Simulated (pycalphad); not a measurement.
## Phase fractions of Sn-72.7Zn (at.%)

Computed with pycalphad from the COST 507 light-alloy database (1999), at 1 atm. The data set is of 1999 and partly superseded. Phase fractions are per mole of atoms.

| T (K) | LIQUID | HCP_ZN | BCT_A5 |
|---|---|---|---|
| 650 | 1.000 | - | - |
| 620 | 0.619 | 0.381 | - |
| 590 | 0.476 | 0.524 | - |
| 560 | 0.407 | 0.593 | - |
| 530 | 0.364 | 0.636 | - |
| 500 | 0.335 | 0.665 | - |
| 470 | - | 0.726 | 0.274 |
| 440 | - | 0.726 | 0.274 |
| 410 | - | 0.726 | 0.274 |
| 380 | - | 0.726 | 0.274 |
| 350 | - | 0.726 | 0.274 |
| 320 | - | 0.727 | 0.273 |

HCP_ZN is hcp (Zn); BCT_A5 is bct (Sn).
